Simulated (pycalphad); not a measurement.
**Phase fractions of Sn-25.7Al (at.%)**

Computed with pycalphad from the COST 507 light-alloy database (1999), at 1 atm. The database dates from 1999; later assessments differ in places, in temperatures and in the compounds included. Amounts are mole fractions of atoms.

```json
[
 {"T (K)": "775", "liquid": "1.000", "fcc": "-", "bct (Sn)": "-"},
 {"T (K)": "725", "liquid": "0.907", "fcc": "0.093", "bct (Sn)": "-"},
 {"T (K)": "675", "liquid": "0.843", "fcc": "0.157", "bct (Sn)": "-"},
 {"T (K)": "625", "liquid": "0.803", "fcc": "0.197", "bct (Sn)": "-"},
 {"T (K)": "575", "liquid": "0.779", "fcc": "0.221", "bct (Sn)": "-"},
 {"T (K)": "525", "liquid": "0.763", "fcc": "0.237", "bct (Sn)": "-"},
 {"T (K)": "475", "liquid": "-", "fcc": "0.252", "bct (Sn)": "0.748"},
 {"T (K)": "425", "liquid": "-", "fcc": "0.254", "bct (Sn)": "0.746"},
 {"T (K)": "375", "liquid": "-", "fcc": "0.256", "bct (Sn)": "0.744"}
]
```
